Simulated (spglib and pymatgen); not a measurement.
The cell below is in an arbitrary setting: basis, origin, orientation and order of atoms are not standard.

```xyz
34
Lattice="0.0327 5.8761 11.3109 -3.7368 11.7522 11.3109 0.0327 -5.8761 11.3109" Properties=species:S:1:pos:R:3 pbc="T T T"
Mo    -2.2748     5.1253    20.2381
Mo    -0.3671     2.1450    21.9257
Mo    -2.2682    11.0014    16.2702
Mo    -0.4195     2.1579     6.9432
Mo    -2.2879     5.1124    12.5987
Mo    -0.4064     2.1450    14.5826
O     -0.0357     4.1452     9.2800
O     -1.8492     3.0487    22.2062
O     -2.5853     6.2606    26.2871
O     -0.0135    -1.6545     5.2398
O     -2.7684     9.0623    29.1963
O     -0.8437     1.2330     5.4502
O     -0.9327     4.0841    12.2299
O     -0.1466    -4.5679    12.1417
O     -0.6596     1.3082    13.0556
O     -2.6389     9.0012    21.5728
O     -3.6104     9.9602    24.2783
O      0.0048     1.2330     8.4362
O     -0.7169     1.0097    20.6317
O     -1.9042     3.1251    14.9355
O     -1.7420     9.0623    18.6229
O     -1.9250     6.2606    21.5320
O     -0.7705    -1.7309    15.9173
O     -0.0566     1.0097    15.8766
O     -2.6794    11.9134    22.4165
O     -2.0150    11.8382    17.7972
O     -2.5280     5.9621    18.7111
O     -2.6938     8.9248    14.3021
O     -0.7927     4.2216    19.9576
O     -1.8636     6.0373    14.0917
Pr    -0.4106     2.1814    10.7867
Pr    -2.2640    10.9650    20.0661
Pr    -0.4283     2.1814     3.0998
Pr    -2.2790     5.0889    16.4421
```

Question: Reduce this cell to its standard setting and name the space group.

Answer: Monoclinic, point group 2/m, Pearson symbol mS68; the primitive cell holds 34 atoms. Sites, in one of the equivalent choices of origin:

Space group C2/c (No. 15); a = 7.5390 Å, b = 11.7522 Å, c = 11.9122 Å, α = 90.00°, β = 108.28°, γ = 90.00°

```tsv
atom	site	symmetry	x	y	z
Pr	8f	1	0.1696	0.3763	0.0898
Mo	8f	1	0.1635	0.1268	0.5746
Mo	4e	2	0.0000	0.6257	0.2500
O	8f	1	0.2360	0.3020	0.2904
O	8f	1	0.3783	0.2044	0.1180
O	8f	1	0.0604	0.2234	0.4602
O	8f	1	0.3364	0.0382	0.2826
O	8f	1	0.0208	0.0499	0.9006
O	8f	1	0.1533	0.4566	0.4566
```

The structure is the DFT-relaxed one (GGA, GGA+U or r2SCAN) of Materials Project entry mp-1220031. By spglib and pymatgen, symprec 0.01 Å.
